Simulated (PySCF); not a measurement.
Gas-phase reaction: Al2H6 + 6 F + N2 ⇌ 2 AlF3.NH3

Energies from PySCF, thermal terms from the rigid-rotor harmonic-oscillator model, ideal gas at 1 bar. † marks an energy on the PBE0/def2-TZVP geometry and frequencies; other levels use their own. CCSD(T) freezes the core. 6-31G* has spherical d functions here. Open shells (unrestricted): F (multiplicity 2); the rest are closed-shell singlets. Spin-orbit splitting is ignored; it lowers the true energy and changes the entropy of F. B3LYP is the form with VWN-RPA correlation. Adducts (AlF3.NH3) have no counterpoise correction, and HF, PBE, BLYP, B3LYP and PBE0 lack dispersion. Al2H6, AlF3.NH3: computed as isolated molecules; such fragments, hydroxides, amides, oligomers or adducts are transient or little studied in the gas. CCSD(T) isn't extrapolated to the basis-set limit.

CCSD(T)/def2-SVP† gives ΔH°(298 K) = -3162 kJ.

Problem. What do r2SCAN/def2-TZVP†, B3LYP/6-31G*, CCSD(T)/def2-TZVPP† give?

Solution. r2SCAN/def2-TZVP†: -3391 kJ; B3LYP/6-31G*: -3296 kJ; CCSD(T)/def2-TZVPP†: -3319 kJ. For scale, ΔH°(298 K) is -3162 kJ at this level, -3366 kJ at ωB97M-V/def2-TZVP†, and runs from -3923 to -2516 kJ over the 19 levels computed.
